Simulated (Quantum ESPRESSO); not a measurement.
**A series of runs on Na4S2O5 (P1, 11 atoms in the cell)**

```
CELL_PARAMETERS angstrom
      5.31734     0.00000     0.00000
      2.51421     4.93122     0.00000
      0.52939    -0.04556     6.38399
ATOMIC_POSITIONS crystal
  Na 0.64169 0.68043 0.74419
  Na 0.01741 0.99712 0.96726
  Na 0.01384 0.99050 0.46431
  Na 0.34932 0.29911 0.24521
  S  0.71633 0.64644 0.27118
  S  0.32266 0.33622 0.78162
  O  0.44091 0.83503 0.14306
  O  0.79382 0.33295 0.22190
  O  0.25637 0.17934 0.61663
  O  0.18080 0.63905 0.71111
  O  0.64686 0.23682 0.74753
```

Base run A: LDA (PZ), GBRV 1.5 ultrasoft (LDA) pseudopotentials run with Quantum ESPRESSO, self-consistent single point.

Its settings: ecutwfc = 40 Ry; ecutrho = 200 Ry; occupations = smearing; smearing = gaussian; degauss = 0.0036749 Ry; potentials = {Na: na_lda_v1.5.uspp.F.UPF, S: s_lda_v1.4.uspp.F.UPF, O: o_lda_v1.2.uspp.F.UPF}; K_POINTS = automatic 3 3 2 0 0 0; conv_thr = 1e-08 Ry; mixing_beta = 0.4.

The starting cell comes from a database of computed structures (which also holds hypothetical and non-ambient phases and stackings), without a prior relaxation at this level. Its lattice was rescaled by a random factor within 2.5 % of one. In the base run, with a pressure of about -6 GPa the cell is away from its equilibrium volume at this level. Another mesh or the band path of this cell gives a smaller gap, so this value is not converged in the mesh.

Run A gave: pressure (GPa) -6.19; largest force (eV/Å) 0.886; gap on the mesh (eV) 2.141.

Runs:
- B: pseudopotentials: {Na: na_lda_v1.5.uspp.F.UPF, S: s_lda_v1.4.uspp.F.UPF, O: o_lda_v1.2.uspp.F.UPF} → {Na: na_pbesol_v1.5.uspp.F.UPF, S: s_pbesol_v1.4.uspp.F.UPF, O: o_pbesol_v1.2.uspp.F.UPF} [PBEsol]
- C: pseudopotentials: {Na: na_lda_v1.5.uspp.F.UPF, S: s_lda_v1.4.uspp.F.UPF, O: o_lda_v1.2.uspp.F.UPF} → {Na: na_pbe_v1.5.uspp.F.UPF, S: s_pbe_v1.4.uspp.F.UPF, O: o_pbe_v1.2.uspp.F.UPF}; input_dft: default → rpbe [RPBE]
- D: pseudopotentials: {Na: na_lda_v1.5.uspp.F.UPF, S: s_lda_v1.4.uspp.F.UPF, O: o_lda_v1.2.uspp.F.UPF} → {Na: na_pbe_v1.5.uspp.F.UPF, S: s_pbe_v1.4.uspp.F.UPF, O: o_pbe_v1.2.uspp.F.UPF}; input_dft: default → revpbe [revPBE]
- E: pseudopotentials: {Na: na_lda_v1.5.uspp.F.UPF, S: s_lda_v1.4.uspp.F.UPF, O: o_lda_v1.2.uspp.F.UPF} → {Na: na_pbe_v1.5.uspp.F.UPF, S: s_pbe_v1.4.uspp.F.UPF, O: o_pbe_v1.2.uspp.F.UPF}; input_dft: default → blyp [BLYP]
- F: pseudopotentials: {Na: na_lda_v1.5.uspp.F.UPF, S: s_lda_v1.4.uspp.F.UPF, O: o_lda_v1.2.uspp.F.UPF} → {Na: na_pbe_v1.5.uspp.F.UPF, S: s_pbe_v1.4.uspp.F.UPF, O: o_pbe_v1.2.uspp.F.UPF}; input_dft: default → wc [Wu-Cohen GGA]
- G: pseudopotentials: {Na: na_lda_v1.5.uspp.F.UPF, S: s_lda_v1.4.uspp.F.UPF, O: o_lda_v1.2.uspp.F.UPF} → {Na: na_pbe_v1.5.uspp.F.UPF, S: s_pbe_v1.4.uspp.F.UPF, O: o_pbe_v1.2.uspp.F.UPF}; input_dft: default → pw91 [PW91]
- H: pseudopotentials: {Na: na_lda_v1.5.uspp.F.UPF, S: s_lda_v1.4.uspp.F.UPF, O: o_lda_v1.2.uspp.F.UPF} → {Na: na_pbe_v1.5.uspp.F.UPF, S: s_pbe_v1.4.uspp.F.UPF, O: o_pbe_v1.2.uspp.F.UPF}; input_dft: default → vdw-df2 [vdW-DF2]
- I: pseudopotentials: {Na: na_lda_v1.5.uspp.F.UPF, S: s_lda_v1.4.uspp.F.UPF, O: o_lda_v1.2.uspp.F.UPF} → {Na: na_pbe_v1.5.uspp.F.UPF, S: s_pbe_v1.4.uspp.F.UPF, O: o_pbe_v1.2.uspp.F.UPF}; input_dft: default → vdw-df-cx [vdW-DF-cx]
- J: pseudopotentials: {Na: na_lda_v1.5.uspp.F.UPF, S: s_lda_v1.4.uspp.F.UPF, O: o_lda_v1.2.uspp.F.UPF} → {Na: na_pbe_v1.5.uspp.F.UPF, S: s_pbe_v1.4.uspp.F.UPF, O: o_pbe_v1.2.uspp.F.UPF}; input_dft: default → rvv10 [rVV10]

Q: What does run B change against A?

A: The pressure goes from -6.19 to -3.30 GPa, the largest force goes from 0.886 to 0.656 eV/Å and the gap on the mesh goes from 2.141 to 2.258 eV.

Q: What does run I change against A?

A: The pressure goes from -6.19 to -2.05 GPa, the largest force goes from 0.886 to 0.358 eV/Å and the gap on the mesh goes from 2.141 to 2.407 eV.

```tsv
run	pressure (GPa)	largest force (eV/Å)	gap on the mesh (eV)
A	-6.19	0.886	2.141
B	-3.30	0.656	2.258
C	0.90	0.390	2.519
D	0.57	0.403	2.502
E	0.61	0.294	2.407
F	-2.70	0.527	2.285
G	-1.26	0.364	2.368
H	0.45	0.710	2.332
I	-2.05	0.358	2.407
J	-1.67	0.267	2.201
```
